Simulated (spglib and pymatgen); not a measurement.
A powder of Rb3H5Pt is tetragonal.

Simulated powder pattern, Cu Kα, λ = 1.54184 Å (kinematic, ideal powder, no thermal factors, no anomalous dispersion; the 18 strongest lines at most, above 1 %, up to 2θ = 90°):

```json
[
 {"2θ (°)": "14.88", "I/Imax (%)": "7.3"},
 {"2θ (°)": "16.21", "I/Imax (%)": "20"},
 {"2θ (°)": "23.00", "I/Imax (%)": "14"},
 {"2θ (°)": "25.76", "I/Imax (%)": "9.6"},
 {"2θ (°)": "27.50", "I/Imax (%)": "100"},
 {"2θ (°)": "29.87", "I/Imax (%)": "15"},
 {"2θ (°)": "30.01", "I/Imax (%)": "26"},
 {"2θ (°)": "32.75", "I/Imax (%)": "27"},
 {"2θ (°)": "36.15", "I/Imax (%)": "13"},
 {"2θ (°)": "38.14", "I/Imax (%)": "7.4"},
 {"2θ (°)": "39.85", "I/Imax (%)": "15"},
 {"2θ (°)": "45.01", "I/Imax (%)": "22"},
 {"2θ (°)": "49.57", "I/Imax (%)": "11"},
 {"2θ (°)": "51.77", "I/Imax (%)": "17"},
 {"2θ (°)": "52.95", "I/Imax (%)": "8.9"},
 {"2θ (°)": "55.32", "I/Imax (%)": "13"},
 {"2θ (°)": "62.06", "I/Imax (%)": "11"},
 {"2θ (°)": "80.12", "I/Imax (%)": "8.8"}
]
```

**Question.** What lattice and cell parameters give these lines?

**Answer.** Centring P, a = b = 7.734 Å, c = 5.955 Å, α = β = γ = 90.00°. Lines: 14.88° (001), 16.21° (110), 23.00° (200), 25.76° (210), 27.50° (201), 29.87° (211), 30.01° (002), 32.75° (220), 36.15° (221), 38.14° (202), 39.85° (311), 45.01° (222), 49.57° (401), 51.77° (203), 52.95° (420), 55.32° (421), 62.06° (422), 80.12° (621). The structure behind the pattern has space group P4/mbm (No. 127); the lines alone need not fix it.

Coordinates from mp-642845 of the Materials Project (computed, not measured). (spglib and pymatgen; tolerance 0.01 Å.)
